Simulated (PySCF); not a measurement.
Gas-phase reaction: 2 CH₃I + C₂H₆ → 2 HI + C₄H₁₀ (n-butane)

Method: PySCF energies (xtb for GFN2) plus ideal-gas RRHO corrections (1 bar). † marks an energy on the PBE0/def2-TZVP geometry and frequencies; other levels use their own. All species are closed-shell singlets. B3LYP is the form with VWN-RPA correlation. I: scalar-relativistic def2 core potential, no spin-orbit coupling.

r2SCAN/def2-TZVP† gives ΔH°(298 K) = -18 kJ.

Task: What do GFN2-xTB, PBE/def2-TZVP†, B3LYP/def2-TZVP† give?

Result: GFN2-xTB: -94 kJ; PBE/def2-TZVP†: -13 kJ; B3LYP/def2-TZVP†: -12 kJ. For scale, ΔH°(298 K) is -18 kJ at this level, -24 kJ at ωB97M-V/def2-TZVP†, and runs from -94 to -4 kJ over the 16 levels computed.
